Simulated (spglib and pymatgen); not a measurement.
**Er2MoO6: a form to analyse**

Space group C2/c (No. 15); a = 16.2379 Å, b = 10.9109 Å, c = 5.2902 Å, α = 90.00°, β = 108.44°, γ = 90.00°

```
atom  site  symmetry       x       y       z
----  ----  --------  ------  ------  ------
Er      8f         1  0.3333  0.1164  0.1222
Er      4e         2  0.0000  0.1370  0.7500
Er      4e         2  0.0000  0.3931  0.2500
Mo      8f         1  0.1550  0.1398  0.4374
O       8f         1  0.0913  0.4807  0.0795
O       8f         1  0.0715  0.7345  0.0822
O       8f         1  0.1058  0.2202  0.1281
O       8f         1  0.2369  0.0511  0.3608
O       8f         1  0.0797  0.0306  0.4857
O       8f         1  0.2716  0.2959  0.2572
```

**Question.** Compute the powder pattern for neutron radiation (λ = 1.5401 Å).

**Answer.** Simulated powder pattern, neutron, λ = 1.5401 Å (kinematic, ideal powder, no thermal factors, coherent scattering alone; the 30 strongest lines at most, above 1 %, up to 2θ = 90°):

```csv
2θ (°),d (Å),I/Imax (%),hkl
29.11,3.064,75,(221)
29.32,3.043,75,(-4 2 1)
39.30,2.290,11,(-5 1 2)
39.69,2.268,15,(511)+(-4 2 2)
41.05,2.196,37,(241)
41.20,2.188,32,(-4 4 1)
46.16,1.964,11,(-7 1 2)
46.66,1.944,17,(-7 3 1)
47.85,1.899,92,(-2 4 2)
48.65,1.870,100,(640)
49.15,1.851,59,(402)
49.68,1.833,42,(-8 0 2)
51.14,1.784,13,(-5 5 1)
56.30,1.632,19,(261)
56.42,1.629,14,(-4 6 1)
57.56,1.599,32,(023)
58.97,1.565,14,(821)
59.31,1.556,18,(-10 2 1)
70.32,1.337,13,(-3 7 2)
71.22,1.322,14,(-4 0 4)
73.72,1.284,22,(12 0 0)
73.98,1.280,22,(281)
74.09,1.278,20,(-4 8 1)
76.93,1.238,14,(-5 3 4)
77.74,1.227,28,(-6 6 3)
78.65,1.215,20,(861)
79.53,1.204,12,(623)+(752)
80.44,1.193,12,(-12 2 3)
86.91,1.120,12,(173)
89.45,1.094,13,(-8 8 2)
```

Coordinates from mp-31122 of the Materials Project (computed, not measured). Analysis: spglib and pymatgen, 0.01 Å.
